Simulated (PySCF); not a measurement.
dichlorodifluoromethane (CCl2F2), SMILES FC(F)(Cl)Cl.

The structure is a stationary point at PBE-D3(BJ)/def2-SVP.

Method: PySCF with PBE/def2-TZVP.

* **total energy**: -1157.71619 hartree
* **point group**: C2v
* **highest occupied level**: -7.94 eV
* **lowest empty level**: -2.06 eV
* **orbital gap**: 5.88 eV
* **dipole moment**: 0.28 D
* **quadrupole, principal values (traceless, Buckingham form, about the centre of nuclear charge)**: -1.57, -0.21, 1.77 D·Å
* **mean static polarisability**: 39.2 bohr³ (5.82 Å³)
* **polarisability, principal values**: 31.2, 37.0, 49.6 bohr³
